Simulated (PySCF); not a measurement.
Gas-phase reaction: 4 MgBr + 2 HCl → 2 MgH + Cl2 + 2 MgBr2

Computed with PySCF and rigid-rotor harmonic-oscillator thermochemistry at 1 bar. Table values come from the NASA 1993 polynomials. After a fit of one offset per element over all species, the range-separated, M06-2X, PBE0/def2-QZVP and CCSD(T)/def2-TZVPP enthalpies, where run, lie to one side of the table for MgH (+41 kJ/mol): a fault of the table's entry, another state or a shared error of the levels is possible; this was not checked at source. S°(298 K) at PBE0/def2-TZVP differs from the NASA 1993 table for MgBr2 (-5 J/mol/K); whether the harmonic model or the table's entry is off was not settled. † marks an energy on the PBE0/def2-TZVP geometry and frequencies; other levels use their own. MP2 freezes the core. 6-31G* has spherical d functions here. Open shells (unrestricted): MgBr (multiplicity 2), MgH (multiplicity 2); the rest are closed-shell singlets. B3LYP is the form with VWN-RPA correlation. For Mg the outer core is correlated in a valence basis, which is rough. Br: all electrons, no relativistic terms. MP2 isn't extrapolated to the basis-set limit; its ΔH°(298 K) is 129.3 kJ in def2-SVP and 120.0 kJ in def2-TZVPP. The harmonic model lacks anharmonicity and excited electronic states, which grow with temperature; levels with a mode under 35 cm⁻¹ are left out. Soft modes under 120 cm⁻¹ make the harmonic entropy rough for MgBr2. The table's entry may be an old estimate for MgBr, MgH, MgBr2 (not checked at source).

ΔH° and ΔS° at 298 K: table 58 kJ, -142 J/K; B3LYP/6-31G* 71 kJ, -154 J/K; BLYP/def2-TZVP† 69 kJ, -153 J/K; MP2/def2-TZVPP† 120 kJ, -153 J/K; PBE/def2-SVP 76 kJ, -157 J/K.

Question: With the heat capacities included, give log10 K at 500, 1000, 1400, 1800, 2500 K for each.

Answer: 
```tsv
T (K)	table	B3LYP/6-31G*	BLYP/def2-TZVP†	MP2/def2-TZVPP†	PBE/def2-SVP
500	-13.4	-15.4	-15.2	-20.5	-16.1
1000	-10.1	-11.4	-11.3	-13.9	-11.8
1400	-9.0	-10.1	-10.0	-11.9	-10.4
1800	-8.3	-9.3	-9.3	-10.7	-9.6
2500	-7.6	-8.5	-8.5	-9.5	-8.7
```
Ten kJ in ΔG° is worth 1.04 decades in K at 500 K and 0.21 at 2500 K. Holding ΔH° and ΔS° at their 298 K values would give -8.6 (table), -9.5 (B3LYP/6-31G*), -9.5 (BLYP/def2-TZVP†) at 2500 K.
